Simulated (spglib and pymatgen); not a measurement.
```cif
data_Au6Ce6In2Mg4
_chemical_formula_sum 'Ce6 Mg4 In2 Au6'
_space_group_name_H-M_alt 'Amm2'
_space_group_IT_number 38
_space_group_name_Hall 'A 2 -2'
_cell_length_a 4.25713
_cell_length_b 13.29003
_cell_length_c 7.78687
_cell_angle_alpha 90.000
_cell_angle_beta 90.000
_cell_angle_gamma 90.000
loop_
_space_group_symop_operation_xyz
  'x, y, z'
  '-x, -y, z'
  '-x, y, z'
  'x, -y, z'
  'x, y+1/2, z+1/2'
  '-x, -y+1/2, z+1/2'
  '-x, y+1/2, z+1/2'
  'x, -y+1/2, z+1/2'
loop_
_atom_site_label
_atom_site_type_symbol
_atom_site_symmetry_multiplicity
_atom_site_Wyckoff_symbol
_atom_site_fract_x
_atom_site_fract_y
_atom_site_fract_z
_atom_site_occupancy
Ce1 Ce 2 a 0.00000 0.00000 0.58355 1
Ce2 Ce 4 d 0.00000 0.20689 0.20638 1
Mg1 Mg 4 e 0.50000 0.37823 0.37865 1
In1 In 2 b 0.50000 0.50000 0.74751 1
Au1 Au 4 e 0.50000 0.33093 0.00477 1
Au2 Au 2 a 0.00000 0.00000 0.98924 1
```

Q: Decompose the zone-centre vibrations into irreducible representations and say which are IR or Raman active.

A: Point group mm2, 9 atoms in the primitive cell, 27 modes. Γ = 9A1 + 3A2 + 6B1 + 9B2. Acoustic: A1 + B1 + B2. IR active: 8A1 + 5B1 + 8B2. Raman active: 8A1 + 3A2 + 5B1 + 8B2. Silent: none. (Labels as in phonopy's character tables, standard setting.)

The structure is the DFT-relaxed one (GGA, GGA+U or r2SCAN) of Materials Project entry mp-1227195. Analysis: spglib and pymatgen, 0.01 Å.
